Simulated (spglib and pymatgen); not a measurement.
# LaReN$_{3}$ in Pm-3m

Space group Pm-3m (No. 221); a = 3.955 Å, b = 3.955 Å, c = 3.955 Å, α = 90.00°, β = 90.00°, γ = 90.00°

```tsv
atom	site	symmetry	x	y	z
La	1a	m-3m	0.0000	0.0000	0.0000
Re	1b	m-3m	0.5000	0.5000	0.5000
N	3c	4/mm.m	0.0000	0.5000	0.5000
```

Problem. How many optical modes are there at Γ, of which symmetry, and which show in IR and Raman spectra?

Solution. Point group m-3m, 5 atoms in the primitive cell, 15 modes. Γ = 4T1u + T2u. Acoustic: T1u. IR active: 3T1u. Raman active: none. Silent: T2u. (Labels as in phonopy's character tables, standard setting.)

Coordinates from mp-989602 of the Materials Project (computed, not measured). Analysis: spglib and pymatgen, 0.01 Å.
